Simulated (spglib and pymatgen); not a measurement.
```cif
data_H8Al4O18Si4
_chemical_formula_sum 'Al4 Si4 H8 O18'
_space_group_name_H-M_alt 'P1'
_space_group_IT_number 1
_space_group_name_Hall 'P 1'
_cell_length_a 5.21298
_cell_length_b 7.47878
_cell_length_c 9.05155
_cell_angle_alpha 88.213
_cell_angle_beta 89.728
_cell_angle_gamma 75.025
loop_
_space_group_symop_operation_xyz
  'x, y, z'
loop_
_atom_site_label
_atom_site_type_symbol
_atom_site_symmetry_multiplicity
_atom_site_Wyckoff_symbol
_atom_site_fract_x
_atom_site_fract_y
_atom_site_fract_z
_atom_site_occupancy
Al1 Al 1 a 0.35940 0.54280 0.49290 1
Al2 Al 1 a 0.35560 0.54170 0.82870 1
Al3 Al 1 a 0.86290 0.53980 0.99260 1
Al4 Al 1 a 0.85200 0.54560 0.32870 1
Si1 Si 1 a 0.05900 0.92790 0.33720 1
Si2 Si 1 a 0.07220 0.92450 0.66590 1
Si3 Si 1 a 0.55800 0.92520 0.83760 1
Si4 Si 1 a 0.57380 0.92570 0.16580 1
H1 H 1 a 0.20480 0.69010 0.06040 1
H2 H 1 a 0.12050 0.28800 0.17150 1
H3 H 1 a 0.10070 0.29280 0.50380 1
H4 H 1 a 0.11180 0.28630 0.81670 1
H5 H 1 a 0.69560 0.70470 0.55780 1
H6 H 1 a 0.61660 0.28590 0.66760 1
H7 H 1 a 0.61380 0.28510 0.99820 1
H8 H 1 a 0.60510 0.29270 0.31390 1
O1 O 1 a 0.11030 0.70490 0.35200 1
O2 O 1 a 0.18450 0.70180 0.66180 1
O3 O 1 a 0.06050 0.02080 0.49930 1
O4 O 1 a 0.27240 0.99780 0.23140 1
O5 O 1 a 0.26330 0.01900 0.76440 1
O6 O 1 a 0.61270 0.70200 0.85240 1
O7 O 1 a 0.68360 0.70290 0.16120 1
O8 O 1 a 0.56230 0.02000 0.99840 1
O9 O 1 a 0.76960 0.99460 0.73000 1
O10 O 1 a 0.76580 0.02150 0.26240 1
O11 O 1 a 0.11270 0.69010 0.96700 1
O12 O 1 a 0.01610 0.41590 0.16570 1
O13 O 1 a 0.09680 0.41790 0.46980 1
O14 O 1 a 0.10400 0.40590 0.85790 1
O15 O 1 a 0.60650 0.69550 0.46520 1
O16 O 1 a 0.51630 0.41480 0.66410 1
O17 O 1 a 0.60240 0.41320 0.96910 1
O18 O 1 a 0.59950 0.41060 0.35740 1
```

**Question.** Compute the powder pattern for Cu Kα radiation (λ = 1.54184 Å).

**Answer.** Simulated powder pattern, Cu Kα, λ = 1.54184 Å (kinematic, ideal powder, no thermal factors, no anomalous dispersion; the 30 strongest lines at most, above 1 %, up to 2θ = 90°):

```
2θ (°)  d (Å)  I/Imax (%)          hkl
------  -----  ----------  -----------
12.26   7.221         100        (010)
19.62   4.524          22        (002)
20.15   4.407          62     (-1 0 1)
20.99   4.233          61        (111)
21.29   4.173          26     (1 1 -1)
22.87   3.888          43        (012)
23.53   3.781          21     (0 -1 2)
24.66   3.611          70        (020)
26.15   3.407          26     (1 -1 1)
28.46   3.136         7.4     (1 2 -1)
32.20   2.780         9.0     (0 -2 2)
34.56   2.595         8.1        (210)
34.62   2.591         9.3     (-1 0 3)
34.98   2.565          13        (113)
35.54   2.526          14     (1 1 -3)
35.66   2.518          14        (200)
37.36   2.407         8.1        (030)
37.92   2.373          28        (220)
38.12   2.360          28     (-1 1 3)
38.85   2.318          34     (1 -1 3)
44.87   2.020          10        (230)
45.19   2.007         9.8     (-1 2 3)
54.34   1.688          11        (240)
54.74   1.677          11     (-1 3 3)
56.23   1.636          10     (1 -3 3)
61.50   1.508          20  (313)+(006)
61.73   1.503          10     (3 1 -3)
69.30   1.356         9.3        (153)
71.30   1.323         8.4     (1 5 -3)
71.78   1.315         8.0     (2 -4 0)
```

Structure: Materials Project mp-541152, relaxed with DFT. (spglib and pymatgen; tolerance 0.01 Å.)
